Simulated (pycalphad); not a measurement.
CALPHAD calculation (pycalphad, COST 507 light-alloy database (1999)), 1 atm. The database dates from 1999; later assessments differ in places, in temperatures and in the compounds included. Phase fractions are per mole of atoms. Kinetics are ignored, which matters at the lower temperatures.

**Question.** Give the equilibrium state of Nb-10.88Ti (wt.%) at 525 K.

**Answer.** 
```
T = 525.00 K, P = 101325 Pa, N = 1 mol of atoms
G = -20308 J/mol, H = 6090 J/mol, S = 50.28 J/(mol K)  (SER reference)
chemical potentials (J/mol): Nb -20860, Ti -17980
phase             fraction      x(Nb)      x(Ti)
BCC_A2              0.8188     0.9870     0.0130
HCP_A3              0.1812     0.0019     0.9981
```

**Question.** Give the equilibrium state of Nb-10.88Ti (wt.%) at 2550 K.

**Answer.** liquid, fraction 0.690, with 12.6 Ti wt.%; bcc, fraction 0.310, with 7.3 Ti wt.%.

BCC_A2 is bcc; HCP_A3 is hcp.
